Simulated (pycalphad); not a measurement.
All values are pycalphad results on the COST 507 light-alloy database (1999) (1 atm), not direct measurements. The data set is of 1999 and partly superseded. Amounts are mole fractions of atoms. Diffusion is slow at the low end, where real alloys seldom reach equilibrium.

Give the equilibrium state of Fe-0.3173Ti (wt.%) at 277 °C.


```
T = 550.00 K, P = 101325 Pa, N = 1 mol of atoms
G = -17547 J/mol, H = 6726 J/mol, S = 44.13 J/(mol K)  (SER reference)
chemical potentials (J/mol): Fe -17263, Ti -93777
phase             fraction      x(Fe)      x(Ti)
BCC_A2              0.9921     0.9989     0.0011
LAVES_C14           0.0079     0.6676     0.3324
```

Give the equilibrium state of Fe-0.3173Ti (wt.%) at 1527 °C.

BCC_A2, fraction 0.807, with 0.23 Ti wt.%; LIQUID, fraction 0.193, with 0.68 Ti wt.%.

Database names, with the compositions (at.%) that they take in these runs: LAVES_C14: Fe 67 Ti 33. BCC_A2 is bcc.
